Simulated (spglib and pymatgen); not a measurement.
Ge₃Mo₅C structure problem

An unreduced description of a crystal follows.

```cif
data_C2Ge6Mo10
_chemical_formula_sum 'C2 Ge6 Mo10'
_space_group_name_H-M_alt 'P 1'
_space_group_IT_number 1
_cell_length_a 9.18284
_cell_length_b 9.18284
_cell_length_c 7.46970
_cell_angle_alpha 66.001
_cell_angle_beta 144.433
_cell_angle_gamma 132.002
loop_
_space_group_symop_operation_xyz
  'x, y, z'
loop_
_atom_site_label
_atom_site_type_symbol
_atom_site_fract_x
_atom_site_fract_y
_atom_site_fract_z
_atom_site_occupancy
C1 C 0.04475 0.47986 0.32796 1
C2 C 0.54475 0.47986 0.82796 1
Ge1 Ge 0.19843 0.88354 0.48164 1
Ge2 Ge 0.79475 0.47986 0.67428 1
Ge3 Ge 0.69843 0.88354 0.57796 1
Ge4 Ge 0.39107 0.07618 0.07796 1
Ge5 Ge 0.29475 0.47986 0.98164 1
Ge6 Ge 0.89107 0.07618 0.17428 1
Mo1 Mo 0.56881 0.25392 0.85202 1
Mo2 Mo 0.21142 0.14653 0.16129 1
Mo3 Mo 0.02069 0.70580 0.07796 1
Mo4 Mo 0.71142 0.14653 0.66129 1
Mo5 Mo 0.29475 0.47986 0.35202 1
Mo6 Mo 0.87809 0.81319 0.49462 1
Mo7 Mo 0.06881 0.25392 0.57796 1
Mo8 Mo 0.37809 0.81319 0.99462 1
Mo9 Mo 0.79475 0.47986 0.30390 1
Mo10 Mo 0.52069 0.70580 0.80390 1
```

Question: Reduce this cell to its standard setting and name the space group.

Answer: Hexagonal, point group 6/mmm, Pearson symbol hP18; the primitive cell holds 18 atoms. Sites, in one of the equivalent choices of origin:

Space group P6₃/mcm (No. 193); a = b = 7.4697 Å, c = 5.3412 Å, α = β = 90.00°, γ = 120.00°

| atom | site | symmetry | x | y | z |
|---|---|---|---|---|---|
| Ge | 6g | m2m | 0.4037 | 0.4037 | 0.2500 |
| Mo | 4d | 3.2 | 0.3333 | 0.6667 | 0.0000 |
| Mo | 6g | m2m | 0.2259 | 0.2259 | 0.7500 |
| C | 2b | -3.m | 0.0000 | 0.0000 | 0.0000 |

Coordinates from mp-18021 of the Materials Project (computed, not measured). (spglib and pymatgen; tolerance 0.01 Å.)
